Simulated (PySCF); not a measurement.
Gas-phase reaction: 2 GaH + 2 GaCl₂ + 3 H₂ → 4 GaH₂Cl

Energies from PySCF, thermal terms from the rigid-rotor harmonic-oscillator model, ideal gas at 1 bar. † marks an energy on the PBE0/def2-TZVP geometry and frequencies. CCSD(T) freezes the core. Open shells (unrestricted): GaCl₂ (multiplicity 2); the rest are closed-shell singlets. Ga: all electrons, no relativistic terms. GaH, GaCl₂, GaH₂Cl: computed as isolated molecules; such fragments, hydroxides, amides, oligomers or adducts are transient or little studied in the gas. CCSD(T) isn't extrapolated to the basis-set limit; its ΔH°(298 K) is -415.7 kJ in def2-SVP and -420.9 kJ in def2-TZVPP. The harmonic model lacks anharmonicity and excited electronic states, which grow with temperature; levels with a mode under 35 cm⁻¹ are left out. Soft modes under 120 cm⁻¹ make the harmonic entropy rough for GaCl₂.

ΔH° and ΔS° at 298 K: CCSD(T)/def2-SVP† -416 kJ, -338 J/K; CCSD(T)/def2-TZVPP† -421 kJ, -338 J/K; HF/def2-TZVP† -347 kJ, -338 J/K.

### Question
With the heat capacities included, give log10 K (1 bar) at 500, 600, 1000, 1400, 1800 K from CCSD(T)/def2-SVP†, CCSD(T)/def2-TZVPP†, HF/def2-TZVP†.

### Answer
```tsv
T (K)	CCSD(T)/def2-SVP†	CCSD(T)/def2-TZVPP†	HF/def2-TZVP†
500	25.6	26.1	18.4
600	18.2	18.7	12.2
1000	3.5	3.8	-0.1
1400	-2.7	-2.5	-5.2
1800	-6.0	-5.8	-8.0
```
